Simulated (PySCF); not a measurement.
Gas-phase reaction: 2 TaCl₅ + N₂ + 2 HCl → 2 TaCl₃NH + 6 Cl

Computed with PySCF and rigid-rotor harmonic-oscillator thermochemistry at 1 bar. † marks an energy on the PBE0/def2-TZVP geometry and frequencies; other levels use their own. MP2 freezes the core. Open shells (unrestricted): Cl (multiplicity 2, electronic degeneracy 6); the rest are closed-shell singlets. Spin-orbit splitting is ignored; it lowers the true energy and changes the entropy of Cl. B3LYP is the form with VWN-RPA correlation. Ta: scalar-relativistic def2 core potential, no spin-orbit coupling. TaCl₃NH: computed as isolated molecules; such fragments, hydroxides, amides, oligomers or adducts are transient or little studied in the gas. MP2 isn't extrapolated to the basis-set limit; its ΔH°(298 K) is 1346.0 kJ in def2-SVP and 1469.9 kJ in def2-TZVPP. The harmonic model lacks anharmonicity and excited electronic states, which grow with temperature; levels with a mode under 35 cm⁻¹ are left out. Soft modes under 120 cm⁻¹ make the harmonic entropy rough for TaCl₅, TaCl₃NH.

```tsv
level	ΔE electronic, kJ	ΔH°(298 K), kJ	ΔS°(298 K), J/K	ΔG°(2000 K), kJ
B3LYP/def2-TZVP†	1367	1376	367	624
HF/def2-TZVP†	1001	1011	367	258
MP2/def2-SVP†	1336	1346	367	593
PBE/def2-TZVP†	1488	1498	367	745
PBE0/def2-TZVP	1432	1442	367	689
LDA/def2-TZVP†	1719	1729	367	976
ωB97M-V/def2-TZVP†	1471	1481	367	728
ωB97X-V/def2-TZVP†	1441	1451	367	698
```
ΔH° is lowest at HF/def2-TZVP† and highest at LDA/def2-TZVP†. No reference value is set beside these.
